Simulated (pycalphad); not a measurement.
Computed with pycalphad from the COST 507 light-alloy database (1999), at 1 atm. The data set is of 1999 and partly superseded. Amounts are mole fractions of atoms. Kinetics are ignored, which matters at the lower temperatures.

**Question.** Give the equilibrium state of W-35Ti (at.%) at 2377 °C.

**Answer.** bcc, fraction 0.778, with 22.0 Ti at.%; liquid, fraction 0.222, with 80.5 Ti at.%.

**Question.** Give the equilibrium state of W-35Ti (at.%) at 652 °C.

**Answer.** bcc, fraction 0.913, with 28.8 Ti at.%; hcp, fraction 0.087, with 99.89 Ti at.%.
